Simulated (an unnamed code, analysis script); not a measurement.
**MnAu4: magnetic anisotropy by several levels**

Aim: the energy of MnAu4 against the direction of its moments, and how it hangs on mesh and method.

Main program and level: unnamed code; PBE, PAW set soft_1.

### 1. Starting point

Symmetry: I4/m, No. 87, tetragonal system. The conventional cell has a = 6.531 Å, b = 6.531 Å, c = 4.002 Å, α = 90.00°, β = 90.00°, γ = 90.00°. Mn has 12 Au at 2.86 to 2.93 Å nearest. Nearest to Au lie 9 Au at 2.85 to 2.98 Å and 3 Mn at 2.86 to 2.93 Å. Farther neighbours are not listed.

As a file:

```cif
data_structure
_symmetry_space_group_name_H-M 'P 1'
_symmetry_Int_Tables_number 1
_cell_length_a 5.0327
_cell_length_b 5.0327
_cell_length_c 5.0327
_cell_angle_alpha 99.096
_cell_angle_beta 99.096
_cell_angle_gamma 133.142
_cell_volume 85.34
loop_
_atom_site_label
_atom_site_type_symbol
_atom_site_fract_x
_atom_site_fract_y
_atom_site_fract_z
_atom_site_occupancy
Mn1 Mn 0.00000 0.00000 0.00000 1
Au2 Au 0.60154 0.79539 0.39693 1
Au3 Au 0.79539 0.39846 0.19384 1
Au4 Au 0.20461 0.60154 0.80616 1
Au5 Au 0.39846 0.20461 0.60307 1
```

The cell comes from the Materials Project, a database of computed structures, and the real compound, where it exists, may take another one.

### 2. Collinear start 1: ferro +

The order that a run ends on hangs on its start, so several orders are typed, some in doubled cells, and the lowest is carried on.

Contents of input.yaml:

```yaml
crystal:
  lattice:
    - [-3.2652766479, 3.2652766479, 2.0010586799]
    - [3.2652766479, -3.2652766479, 2.0010586799]
    - [3.2652766479, 3.2652766479, -2.0010586799]
  atoms:
    - { symbol: Mn, position: [0.0, 0.0, 0.0], spin: 3.5 }
    - { symbol: Au, position: [0.60154496, 0.79538826, 0.39693323] }
    - { symbol: Au, position: [0.79538826, 0.39845504, 0.1938433] }
    - { symbol: Au, position: [0.20461174, 0.60154496, 0.8061567] }
    - { symbol: Au, position: [0.39845504, 0.20461174, 0.60306677] }
magnetization:
  spin_polarized: true
kpoints:
  mp_grid: { grid: [8, 8, 8] }
hamiltonian:
  xc: pbe
  pseudopotentials: { kind: paw, paw: { folder: soft_1 } }
scf:
  occupations: { method: fermi_dirac, width: 0.05 }
  max_iter: 120
  convergence: { dr2_threshold: 1.0e-08 }
  lower_state_search: "off"
```

Launch:

```console
$ dft run input.yaml --threads 16 --pin off --max-ram 92160MiB --backend cuda --events-out ev --progress --plain --runs-dir out --max-vram 78GiB
```

Numbers of over 12 decimals in the logs are rounded to 6 here.

The program printed:

```text
Engine: dft, aarch64-unknown-linux-gnu
Pseudopotentials: kind: paw
Pseudopotential: Mn, paw, valence charge 15, recommended cutoff 420 eV (normal), soft_1/Mn.paw
Pseudopotential: Au, paw, valence charge 19, recommended cutoff 420 eV (normal), soft_1/Au.paw
Functional definition: PBE
  parameter kappa = 0.804
  parameter beta = 0.066725
  exchange = pbe_x(kappa = kappa, mu = beta*pi^2/3)
  correlation = pbe_c(beta = beta)
device memory: the entry about to start is reckoned to put 11.4 GiB on a device that reports 144.2 GiB free (of which the cap on the GPU budget leaves the run 78.0 GiB)
GPU FFT provider: cuFFT
GPU libraries: cuBLAS 13.8.1, cuFFT 12.4.0, cuSOLVER 12.3.2
GPU matrix products: emulated (plane waves: as basis.precision tells), large ones in fixed point in workspaces of 1.00 GiB
Crystal: 5 atoms, lattice volume = 85.341 Å³
Basis set: ecut = 420 eV, 1671 PW (Γ)
Bands: 57, of which v1, the nominal top of the filled ones, is band 46 counted from 1 (45 counted from 0)
Symmetry: 8 space group operations
Space group: I4/m (ITA 87), of the structure as read, at distance tolerance 4.4e-5 Å
Magnetic group: BNS 87.75 (UNI 735), of the structure as read, at distance tolerance 4.4e-5 Å
k-points: 78 of 512
Non-local potential: Mn, projectors of the file, l = 0: 3, l = 1: 2, l = 2: 3, l = 3: 1
Non-local potential: Au, projectors of the file, l = 0: 3, l = 1: 2, l = 2: 2, l = 3: 1
PAW form: soft (Blöchl's): semilocal exchange-correlation on the pseudo side does not see the compensation charge
PAW one-centre angular grid: Mn, 590 points (default); XC on 64 Gauss nodes
PAW one-centre angular grid: Au, 590 points (default); XC on 64 Gauss nodes
Initial density: superposition of atomic densities (chi_scale 0.1, normalization cell, long waves kept (reshape's long-wave potential 0.01 eV rms))
Starting moments: Σ|m| = 3.5 μB on 1 of 5 sites
Initial wavefunctions: pseudopotential atomic-orbital guess
GPU buffer pool allocated for 46656 grid points (all kernels)
GPU transforms: local potential and band sums: pruned to the plane-wave sphere, on 36×36×36
Functional: x = pbe(κ = 0.804, μ = 0.219515), c = pbe(β = 0.066725)
SCF iter   1: F=—  HF=-56531.162458 eV  |F-HF|=—  |Δ(HF+E_count)|=         —  Δρ=3.60e-1 (↑1.43e-1 ↓3.60e-1)  dr2=2.92e2  dr2_m=1.20e1  M=0.141 μB ∫|m|=0.306 μB  β_m=0.30  ethr=3.10e-3  ⟨swp⟩=5.6  Hψ=28823  notcnv=0  defer=7
preconditioner: auto → Kerker (q_TF=auto, 2.758 Å⁻¹)  [metal: Δε(μ)=0.004 eV  Ē_g=9.075 eV  σ=0.050 eV  W_gap=0.02  n_scr=36 (ndim 8)  ℏωp=28.7 eV  f_vac=0.000  D(μ)=6.61/eV (n_scr^D=70)]
spin=Collinear: Kerker preconditioning applied to the charge; magnetization (m = ρ↑ − ρ↓) channel mixes plain (no charge-response kernel on spin).
SCF iter   2: F=—  HF=-56509.009726 eV  |F-HF|=—  |Δ(HF+E_count)|=    2.22e1  Δρ=1.09e-1 (↑1.09e-1 ↓8.79e-2)  dr2=2.21e1  dr2_m=1.51e-1  M=3.568 μB ∫|m|=3.713 μB  β_m=0.30  ethr=3.10e-3  ⟨swp⟩=4.2  Hψ=24543  notcnv=0  defer=494
SCF iter   3: F=—  HF=-56504.795347 eV  |F-HF|=—  |Δ(HF+E_count)|=    4.21e0  Δρ=4.15e-2 (↑2.35e-2 ↓4.15e-2)  dr2=3.15e0  dr2_m=2.71e-1  M=3.790 μB ∫|m|=4.040 μB  β_m=0.30  ethr=3.10e-3  ⟨swp⟩=3.3  Hψ=18834  notcnv=0  defer=546
SCF iter   4: F=—  HF=-56504.192198 eV  |F-HF|=—  |Δ(HF+E_count)|=   6.03e-1  Δρ=4.00e-2 (↑4.00e-2 ↓9.69e-3)  dr2=2.67e0  dr2_m=3.05e-1  M=3.733 μB ∫|m|=4.003 μB  β_m=0.30  ethr=3.10e-3  ⟨swp⟩=2.5  Hψ=18512  notcnv=0  defer=442
SCF iter   5: F=—  HF=-56504.579476 eV  |F-HF|=—  |Δ(HF+E_count)|=   3.87e-1  Δρ=5.19e-2 (↑2.53e-2 ↓5.19e-2)  dr2=5.12e0  dr2_m=1.77e-1  M=3.979 μB ∫|m|=4.224 μB  β_m=0.30  ethr=2.93e-3  ⟨swp⟩=3.1  Hψ=18634  notcnv=0  defer=442
SCF iter   6: F=—  HF=-56504.104967 eV  |F-HF|=—  |Δ(HF+E_count)|=   4.75e-1  Δρ=3.26e-2 (↑9.57e-3 ↓3.26e-2)  dr2=7.98e-1  dr2_m=3.16e-1  M=4.096 μB ∫|m|=4.377 μB  β_m=0.30  ethr=2.93e-3  ⟨swp⟩=2.0  Hψ=11927  notcnv=0  defer=594
Mixer restart at iter 6: flushing history
spin-set hold released at iteration 6 (the charge has settled, or the pull on large starting moments outlasts its swing): the magnetisation degrees of freedom join the quasi-Newton model from the next iteration; the mixer history was flushed
SCF iter   7: F=—  HF=-56504.049933 eV  |F-HF|=—  |Δ(HF+E_count)|=   5.50e-2  Δρ=1.76e-2 (↑1.67e-2 ↓1.76e-2)  dr2=4.51e-2  dr2_m=2.23e-1  M=4.100 μB ∫|m|=4.406 μB  β_m=0.48  ethr=8.77e-4  ⟨swp⟩=2.0  Hψ=10544  notcnv=0  defer=598
SCF iter   8: F=—  HF=-56504.075729 eV  |F-HF|=—  |Δ(HF+E_count)|=   2.58e-2  Δρ=1.15e-2 (↑5.38e-3 ↓1.15e-2)  dr2=6.57e-2  dr2_m=5.41e-2  M=4.139 μB ∫|m|=4.466 μB  β_m=0.61  ethr=4.96e-5  ⟨swp⟩=2.2  Hψ=16020  notcnv=0  defer=520
SCF iter   9: F=—  HF=-56504.082458 eV  |F-HF|=—  |Δ(HF+E_count)|=   6.73e-3  Δρ=1.45e-3 (↑1.45e-3 ↓1.11e-3)  dr2=3.73e-3  dr2_m=5.15e-5  M=4.151 μB ∫|m|=4.509 μB  β_m=0.73  ethr=4.96e-5  ⟨swp⟩=2.1  Hψ=11249  notcnv=0  defer=520
SCF iter  10: F=—  HF=-56504.081819 eV  |F-HF|=—  |Δ(HF+E_count)|=   6.40e-4  Δρ=5.86e-4 (↑5.86e-4 ↓1.88e-4)  dr2=2.30e-4  dr2_m=6.42e-5  M=4.153 μB ∫|m|=4.512 μB  β_m=0.86  ethr=4.09e-6  ⟨swp⟩=1.6  Hψ=9510  notcnv=0  defer=520
SCF iter  11: F=—  HF=-56504.081495 eV  |F-HF|=—  |Δ(HF+E_count)|=   3.24e-4  Δρ=1.58e-4 (↑1.06e-4 ↓1.58e-4)  dr2=7.75e-5  dr2_m=9.21e-7  M=4.155 μB ∫|m|=4.516 μB  β_m=0.93  ethr=2.53e-7  ⟨swp⟩=2.0  Hψ=14783  notcnv=0  defer=520
SCF iter  12: F=—  HF=-56504.081043 eV  |F-HF|=—  |Δ(HF+E_count)|=   4.52e-4  Δρ=1.15e-4 (↑1.15e-4 ↓4.63e-5)  dr2=2.83e-5  dr2_m=1.12e-6  M=4.155 μB ∫|m|=4.517 μB  β_m=0.91  ethr=8.52e-8  ⟨swp⟩=1.0  Hψ=8372  notcnv=0  defer=520
SCF iter  13: F=—  HF=-56504.081050 eV  |F-HF|=—  |Δ(HF+E_count)|=   7.23e-6  Δρ=1.88e-5 (↑1.88e-5 ↓7.13e-6)  dr2=5.43e-7  dr2_m=8.30e-8  M=4.155 μB ∫|m|=4.516 μB  β_m=0.91  ethr=3.11e-8  ⟨swp⟩=1.8  Hψ=8794  notcnv=0  defer=520
SCF iter  14: F=—  HF=-56504.082296 eV  |F-HF|=—  |Δ(HF+E_count)|=   1.25e-3  Δρ=6.61e-6 (↑6.61e-6 ↓2.92e-6)  dr2=1.55e-8  dr2_m=1.69e-8  M=4.155 μB ∫|m|=4.516 μB  β_m=0.95  ethr=5.97e-10  ⟨swp⟩=2.0  Hψ=11382  notcnv=0  defer=520
SCF iter  15: F=-56504.082296 eV  HF=-56504.082296 eV  |F-HF|=6.55e-11  |Δ(HF+E_count)|=   4.36e-9  Δρ=4.47e-7 (↑2.75e-7 ↓4.47e-7)  dr2=4.16e-10  dr2_m=2.64e-11  M=4.155 μB ∫|m|=4.516 μB  ethr=1.10e-11  ⟨swp⟩=2.0  Hψ=16621  notcnv=0
SCF 1 converged in 15 iterations: F = -56504.082296 eV  dr2 = 4.16e-10
  greatest PAW one-centre occupation: 1.000 electrons in one spin orbital (limit 2), on the Mn atom at site 0 (counted from 0), in its partial waves of l = 1
SCF converged after 15 iterations
Magnetization: 4.1547 μB (47.5773 up, 43.4227 down)
Absolute magnetization: 4.5211 μB (∫|ρ↑−ρ↓|, with the PAW one-centre terms)
Spin contamination: 0.2788 ħ² per cell (⟨S²⟩ above its minimum at these occupations)
Per-site moments (μB) at R_I (Å): [(4.020249, 1.178713), (0.028051, 1.175107), (0.028051, 1.175107), (0.028051, 1.175107), (0.028051, 1.175107)]
Free energy (F): -56504.082296 eV
Harris-Foulkes:  -56504.082296 eV  (|F-HF|=6.55e-11)
Internal energy: -56504.068981 eV  (E = F + TS)
E sigma→0 (E₀):  -56504.075638 eV
Entropy (-TS):   -0.013315 eV (-2.663 meV/atom)
Fermi energy:    18.949392 eV
--- Per-component energies (eV) ---
  E_band       = -1145.347723
  E_kinetic    = 2623.324902
  E_local      = -9154.789767  (includes V_loc(G=0)·N_el)
  E_nonlocal   = 854.350359
  E_hartree    = 3826.608682
  E_xc         = -969.095799
  E_vxc        = -1183.742715  (∫ρ·V_xc dr)
  E_paw        = -40255.943681  (= ΣΔE_a)
  E_vpaw       = -1937.715630  (= ΣTr[D̂ρ^β])
  E_aug_tail   = 0.006770  (compensation charges beyond the density's cutoff)
  E_ewald      = -13428.530447
  E_smearing   = -0.013315  (= −TS)
  E_closure    = 0.000000  (closes the sum)
  Σ components = -56504.082296   (vs F -56504.082296, Δ=0.00e0)
```

The job ended after 2.1 s (1 × NVIDIA GB200 with 16 threads of Arm Neoverse V2, shared host; peak memory 1.1 GiB).

It ends ferromagnetic, with 4.02 μB on the largest site.

### 3. Collinear start 2: antiferro q=(0,0,1/2) +-

A self-consistent run from these starting moments shows which magnetic state they lead to.

input.yaml, the sections that differ from step 2:

```yaml
crystal:
  lattice:
    - [-3.2652766479, 3.2652766479, 2.0010586799]
    - [3.2652766479, -3.2652766479, 2.0010586799]
    - [6.5305532958, 6.5305532958, -4.0021173598]
  atoms:
    - { symbol: Mn, position: [0.0, 0.0, 0.0], spin: 3.5 }
    - { symbol: Mn, position: [0.0, 0.0, 0.5], spin: -3.5 }
    - { symbol: Au, position: [0.60154496, 0.79538826, 0.198466615] }
    - { symbol: Au, position: [0.60154496, 0.79538826, 0.698466615] }
    - { symbol: Au, position: [0.79538826, 0.39845504, 0.09692165] }
    - { symbol: Au, position: [0.79538826, 0.39845504, 0.59692165] }
    - { symbol: Au, position: [0.20461174, 0.60154496, 0.40307835] }
    - { symbol: Au, position: [0.20461174, 0.60154496, 0.90307835] }
    - { symbol: Au, position: [0.39845504, 0.20461174, 0.301533385] }
    - { symbol: Au, position: [0.39845504, 0.20461174, 0.801533385] }
kpoints:
  mp_grid: { grid: [8, 8, 4] }
# magnetization, hamiltonian, scf: as in step 2
```

The program printed:

```text
[...]
GPU FFT provider: cuFFT
GPU libraries: cuBLAS 13.8.1, cuFFT 12.4.0, cuSOLVER 12.3.2
[...]
Crystal: 10 atoms, lattice volume = 170.683 Å³
Basis set: ecut = 420 eV, 3339 PW (Γ)
Bands: 114, of which v1, the nominal top of the filled ones, is band 91 counted from 1 (90 counted from 0)
Symmetry: 4 space group operations
[...]
k-points: 78 of 256
[...]
Per-site moments (μB) at R_I (Å): [(4.054219, 1.178713), (-4.054219, 1.178713), (0.016927, 1.175107), (-0.016927, 1.175107), (0.043176, 1.175107), (-0.043176, 1.175107), (-0.043176, 1.175107), (0.043176, 1.175107), (-0.016927, 1.175107), (0.016927, 1.175107)]
Free energy (F): -113007.997293 eV
[...]
Internal energy: -113007.966210 eV  (E = F + TS)
E sigma→0 (E₀):  -113007.981752 eV
Entropy (-TS):   -0.031084 eV (-3.108 meV/atom)
Fermi energy:    19.029153 eV
[...]
[key lines of the parts left out:]
SCF converged after 16 iterations
Magnetization: 0.0000 μB (91.0000 up, 91.0000 down)
```

The job ended after 4.7 s (1 × NVIDIA GB200 with 16 threads; peak memory 1.1 GiB; 39 s of CPU time).

It ends antiferromagnetic, with 4.05 μB on the largest site.

### 4. Collinear start 3: antiferro q=(1/2,1/2,1/2) +-

A self-consistent run from these starting moments shows which magnetic state they lead to.

This run holds the same structure in another cell (a 5.033 → 10.065 Å, b 5.033 → 4.002 Å, c 10.065 → 6.531 Å, α 99.1 → 90.0°, β 99.1 → 49.5°, γ 133.1 → 66.6°).

input.yaml, the sections that differ from step 3:

```yaml
crystal:
  lattice:
    - [-6.5305532958, 6.5305532958, 4.0021173598]
    - [0.0, 0.0, 4.0021173598]
    - [0.0, 6.5305532958, 0.0]
  atoms:
    - { symbol: Mn, position: [0.0, 0.0, 0.0], spin: 3.5 }
    - { symbol: Mn, position: [0.5, 0.0, 0.0], spin: -3.5 }
    - { symbol: Au, position: [0.704611735, 0.79538826, 0.39693323] }
    - { symbol: Au, position: [0.204611735, 0.79538826, 0.39693323] }
    - { symbol: Au, position: [0.10154496, 0.39845504, 0.1938433] }
    - { symbol: Au, position: [0.60154496, 0.39845504, 0.1938433] }
    - { symbol: Au, position: [0.39845504, 0.60154496, 0.8061567] }
    - { symbol: Au, position: [0.89845504, 0.60154496, 0.8061567] }
    - { symbol: Au, position: [0.795388265, 0.20461174, 0.60306677] }
    - { symbol: Au, position: [0.295388265, 0.20461174, 0.60306677] }
kpoints:
  mp_grid: { grid: [4, 8, 8] }
# magnetization, hamiltonian, scf: as in step 3
```

The program printed:

```text
[...]
GPU FFT provider: cuFFT
GPU libraries: cuBLAS 13.8.1, cuFFT 12.4.0, cuSOLVER 12.3.2
[...]
Crystal: 10 atoms, lattice volume = 170.683 Å³
Basis set: ecut = 420 eV, 3329 PW (Γ)
Bands: 114, of which v1, the nominal top of the filled ones, is band 91 counted from 1 (90 counted from 0)
Symmetry: 8 space group operations
[...]
k-points: 46 of 256
[...]
Per-site moments (μB) at R_I (Å): [(4.069932, 1.178713), (-4.069934, 1.178713), (0.017078, 1.175107), (-0.017078, 1.175107), (0.017078, 1.175107), (-0.017078, 1.175107), (-0.017078, 1.175107), (0.017078, 1.175107), (-0.017078, 1.175107), (0.017078, 1.175107)]
Free energy (F): -113007.968219 eV
[...]
Internal energy: -113007.935914 eV  (E = F + TS)
E sigma→0 (E₀):  -113007.952067 eV
Entropy (-TS):   -0.032305 eV (-3.230 meV/atom)
Fermi energy:    19.028725 eV
[...]
[key lines of the parts left out:]
SCF converged after 16 iterations
Magnetization: -0.0000 μB (91.0000 up, 91.0000 down)
```

Run time: 3.2 s. Hardware: 1 × NVIDIA GB200 with 16 threads; peak memory 1.1 GiB; 25 s of CPU time.

It ends antiferromagnetic, with 4.07 μB on the largest site.

### 5. Collinear start 4: antiferro q=(0,1/2,0) +-

This run holds the same structure in another cell (a 10.065 → 5.033 Å, b 4.002 → 10.065 Å, c 6.531 → 5.033 Å, α 90.0 → 99.1°, β 49.5 → 99.1°, γ 66.6 → 133.1°).

input.yaml, the sections that differ from step 4:

```yaml
crystal:
  lattice:
    - [-3.2652766479, 3.2652766479, 2.0010586799]
    - [6.5305532958, -6.5305532958, 4.0021173598]
    - [3.2652766479, 3.2652766479, -2.0010586799]
  atoms:
    - { symbol: Mn, position: [0.0, 0.0, 0.0], spin: 3.5 }
    - { symbol: Mn, position: [0.0, 0.5, 0.0], spin: -3.5 }
    - { symbol: Au, position: [0.60154496, 0.39769413, 0.39693323] }
    - { symbol: Au, position: [0.60154496, 0.89769413, 0.39693323] }
    - { symbol: Au, position: [0.79538826, 0.19922752, 0.1938433] }
    - { symbol: Au, position: [0.79538826, 0.69922752, 0.1938433] }
    - { symbol: Au, position: [0.20461174, 0.30077248, 0.8061567] }
    - { symbol: Au, position: [0.20461174, 0.80077248, 0.8061567] }
    - { symbol: Au, position: [0.39845504, 0.10230587, 0.60306677] }
    - { symbol: Au, position: [0.39845504, 0.60230587, 0.60306677] }
kpoints:
  mp_grid: { grid: [8, 4, 8] }
# magnetization, hamiltonian, scf: as in step 4
```

The program printed:

```text
[...]
GPU FFT provider: cuFFT
GPU libraries: cuBLAS 13.8.1, cuFFT 12.4.0, cuSOLVER 12.3.2
[...]
Crystal: 10 atoms, lattice volume = 170.683 Å³
Basis set: ecut = 420 eV, 3335 PW (Γ)
Bands: 114, of which v1, the nominal top of the filled ones, is band 91 counted from 1 (90 counted from 0)
Symmetry: 2 space group operations
[...]
k-points: 132 of 256
[...]
Per-site moments (μB) at R_I (Å): [(4.058701, 1.178713), (-4.058703, 1.178713), (-0.013919, 1.175107), (0.013919, 1.175107), (0.0059453, 1.175107), (-0.00594528, 1.175107), (-0.00594528, 1.175107), (0.0059453, 1.175107), (0.013919, 1.175107), (-0.013919, 1.175107)]
Free energy (F): -113007.991883 eV
[...]
Internal energy: -113007.958649 eV  (E = F + TS)
E sigma→0 (E₀):  -113007.975266 eV
Entropy (-TS):   -0.033234 eV (-3.323 meV/atom)
Fermi energy:    19.006327 eV
[...]
[key lines of the parts left out:]
SCF converged after 16 iterations
Magnetization: -0.0000 μB (91.0000 up, 91.0000 down)
```

It took 7.3 s on 1 × NVIDIA GB200 with 16 threads; peak memory 1.2 GiB.

It ends antiferromagnetic, with 4.06 μB on the largest site.

### 6. Which start is lowest

```
                 typed order  atoms        final state  energy (meV/atom)  largest moment (μB)
                     ferro +      5      ferromagnetic               0.00                 4.02
    antiferro q=(0,0,1/2) +-     10  antiferromagnetic              16.73                 4.05
antiferro q=(1/2,1/2,1/2) +-     10  antiferromagnetic              19.64                 4.07
    antiferro q=(0,1/2,0) +-     10  antiferromagnetic              17.27                 4.06
```

The session goes on from the lowest state with moments found, typed ferro +.

Spin moment in the atom's sphere by atom:

```
atom  spin moment in the atom's sphere (μB)
 Mn1                                   4.02
 Au2                                   0.03
 Au3                                   0.03
 Au4                                   0.03
 Au5                                   0.03
```

Tables count atoms from 1; parts of the log count from 0.

### 7. The same state on a denser mesh

Levels at the Fermi energy are partly filled, so moments and energy differences can hang on the k-mesh, and the state is solved again on a denser one.

input.yaml, the sections that differ from step 5:

```yaml
crystal:
  lattice:
    - [-3.2652766479, 3.2652766479, 2.0010586799]
    - [3.2652766479, -3.2652766479, 2.0010586799]
    - [3.2652766479, 3.2652766479, -2.0010586799]
  atoms:
    - { symbol: Mn, position: [0.0, 0.0, 0.0], spin: 4.02 }
    - { symbol: Au, position: [0.60154496, 0.79538826, 0.39693323] }
    - { symbol: Au, position: [0.79538826, 0.39845504, 0.1938433] }
    - { symbol: Au, position: [0.20461174, 0.60154496, 0.8061567] }
    - { symbol: Au, position: [0.39845504, 0.20461174, 0.60306677] }
kpoints:
  mp_grid: { grid: [11, 11, 11] }
basis:
  ecutwfc: 420.0
checkpoint:
  read: start
  write: ck
  compress: false
  write_wavefunctions: false
  write_every: 100000
# magnetization, hamiltonian, scf: as in step 5
```

The program printed:

```text
[...]
Absolute magnetization: 4.5155 μB (∫|ρ↑−ρ↓|, with the PAW one-centre terms)
[...]
Per-site moments (μB) at R_I (Å): [(4.014134, 1.178713), (0.025936, 1.175107), (0.025936, 1.175107), (0.025936, 1.175107), (0.025936, 1.175107)]
Free energy (F): -56504.079463 eV
[...]
Internal energy: -56504.066570 eV  (E = F + TS)
E sigma→0 (E₀):  -56504.073017 eV
Entropy (-TS):   -0.012893 eV (-2.579 meV/atom)
Fermi energy:    18.959030 eV
[...]
[key lines of the parts left out:]
SCF converged after 6 iterations
Magnetization: 4.1341 μB (47.5670 up, 43.4330 down)
```

It took 2.1 s on 1 × NVIDIA GB200 with 16 threads; peak memory 1.1 GiB.

Spin moment in the atom's sphere by atom:

| atom | spin moment in the atom's sphere (μB) |
| --- | --- |
| Mn1 | 4.01 |
| Au2 | 0.03 |
| Au3 | 0.03 |
| Au4 | 0.03 |
| Au5 | 0.03 |

The run ends ferromagnetic, with a net moment of 4.13 μB a cell.

[end of part 1 of 2]

[Logs and program files are shortened in this print: banners, set-up blocks, solver, clock and traceback lines can be left out without a mark of their own.]

[Logs are printed without paths, hosts, clocks, repeated set-up lines and the standing remarks that a program may print on its own settings, such as how far it seeks lower states.]

[Hosts, paths, dates, database ids (printed as entryN), source tags and the programs' standing remarks are cut or masked in the printed files.]
